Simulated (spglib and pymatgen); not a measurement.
# Fe₃NiP₄ in Pm

```cif
data_Fe3NiP4
_chemical_formula_sum 'Fe3 Ni1 P4'
_space_group_name_H-M_alt 'Pm'
_space_group_IT_number 6
_space_group_name_Hall 'P -2y'
_cell_length_a 5.00492
_cell_length_b 3.22580
_cell_length_c 5.59989
_cell_angle_alpha 90.000
_cell_angle_beta 90.388
_cell_angle_gamma 90.000
loop_
_atom_site_label
_atom_site_type_symbol
_atom_site_symmetry_multiplicity
_atom_site_Wyckoff_symbol
_atom_site_fract_x
_atom_site_fract_y
_atom_site_fract_z
_atom_site_occupancy
Fe1 Fe 1 b 0.99731 0.50000 0.79925 1
Fe2 Fe 1 a 0.50157 0.00000 0.29454 1
Fe3 Fe 1 a 0.00003 0.00000 0.20127 1
Ni1 Ni 1 b 0.49765 0.50000 0.69890 1
P1 P 1 b 0.70080 0.50000 0.08670 1
P2 P 1 b 0.18345 0.50000 0.41919 1
P3 P 1 a 0.29881 0.00000 0.92744 1
P4 P 1 a 0.82038 0.00000 0.57271 1
```

**Question.** Do the factor-group analysis of the Γ-point phonons.

**Answer.** Point group m, 8 atoms in the primitive cell, 24 modes. Γ = 16A' + 8A''. Acoustic: 2A' + A''. IR active: 14A' + 7A''. Raman active: 14A' + 7A''. Silent: none. (Labels as in phonopy's character tables, standard setting.)

**Question.** Which tensor components does the point group allow?

**Answer.** 
```
Item                                                                                                         Value
------------------------  ----------------------------------------------------------------------------------------
Point group                                                                                                      m
Centre of inversion                                                                                             no
Chiral (Sohncke) group                                                                                          no
Spontaneous polarisation                                                                  allowed, components x, z
Dielectric tensor                                                       4 independent; non-zero ε11, ε22, ε33, ε13
Piezoelectric tensor                     10 independent; non-zero d11, d12, d13, d15, d24, d26, d31, d32, d33, d35
Elastic tensor            13 independent; non-zero C11, C12, C13, C15, C22, C23, C25, C33, C35, C44, C46, C55, C66
```

(Cartesian frame: b along y, a along x; Voigt indices.)

Coordinates from mp-1224771 of the Materials Project (computed, not measured). Analysis: spglib and pymatgen, 0.01 Å.
